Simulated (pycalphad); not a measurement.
CALPHAD calculation (pycalphad, COST 507 light-alloy database (1999)), 1 atm. These are 1990s assessments: newer ones move some temperatures and phases. Diffusion is slow at the low end, where real alloys seldom reach equilibrium.

## Al-9.49Cu (at.%): equilibrium cooling sequence

| T (K) | phases above | phases below |
|---|---|---|
| 876.4 | liquid | fcc + liquid |
| 820.8 | fcc + liquid | ALCU_THETA + fcc |

Changes were sought between steps of 25 K, so a narrower field can be missed.

Database names, with the compositions (at.%) that they take in these runs: ALCU_THETA: Al 67 Cu 32.
